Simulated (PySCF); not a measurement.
Gas-phase reaction: 2 InH2Cl + 2 Cl ⇌ 2 InHCl2 + H2

Computed with PySCF and rigid-rotor harmonic-oscillator thermochemistry at 1 bar. † marks an energy on the PBE0/def2-TZVP geometry and frequencies; other levels use their own. MP2 and CCSD(T) freeze the core. Open shells (unrestricted): Cl (multiplicity 2); the rest are closed-shell singlets. Spin-orbit splitting is ignored; it lowers the true energy and changes the entropy of Cl. In: scalar-relativistic def2 core potential, no spin-orbit coupling. InH2Cl, InHCl2: computed as isolated molecules; such fragments, hydroxides, amides, oligomers or adducts are transient or little studied in the gas. MP2 isn't extrapolated to the basis-set limit. CCSD(T) isn't extrapolated to the basis-set limit.

LDA/def2-TZVP† gives ΔH°(298 K) = -696 kJ.

Q: What do MP2/def2-TZVPP†, CCSD(T)/def2-SVP†, PBE0/def2-TZVP give?

A: MP2/def2-TZVPP†: -646 kJ; CCSD(T)/def2-SVP†: -572 kJ; PBE0/def2-TZVP: -619 kJ. For scale, ΔH°(298 K) is -696 kJ at this level, -627 kJ at ωB97M-V/def2-TZVP†, and runs from -696 to -477 kJ over the 18 levels computed.
